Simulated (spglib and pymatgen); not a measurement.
Simulated powder pattern, Fe Kα, λ = 1.93735 Å (kinematic, ideal powder, no thermal factors, no anomalous dispersion; the 14 strongest lines at most, above 1 %, up to 2θ = 90°):

```json
[
 {"2θ (°)": "32.69", "I/Imax (%)": "100"},
 {"2θ (°)": "37.92", "I/Imax (%)": "53"},
 {"2θ (°)": "54.71", "I/Imax (%)": "45"},
 {"2θ (°)": "65.21", "I/Imax (%)": "56"},
 {"2θ (°)": "68.50", "I/Imax (%)": "14"},
 {"2θ (°)": "81.06", "I/Imax (%)": "6.2"}
]
```

Problem. To which candidate does the pattern belong?
A. BeBr2, Ibam (No. 72), a = 5.7331 Å, b = 10.5801 Å, c = 5.5574 Å, α = β = γ = 90.00°
B. Be5Pt, F-43m (No. 216), a = b = c = 5.9626 Å, α = β = γ = 90.00°
C. K2Pt, Fm-3m (No. 225), a = b = c = 7.5629 Å, α = β = γ = 90.00°
D. BeTe, F-43m (No. 216), a = b = c = 5.6629 Å, α = β = γ = 90.00°

Solution. B, Be5Pt, F-43m (No. 216), a = b = c = 5.9626 Å, α = β = γ = 90.00°

Other candidates: K2Pt, DFT-relaxed, Materials Project mp-1062676; BeBr2, DFT-relaxed, Materials Project mp-30139; BeTe, DFT-relaxed, Materials Project mp-252.

Coordinates from mp-1072399 of the Materials Project (computed, not measured). By spglib and pymatgen, symprec 0.01 Å.
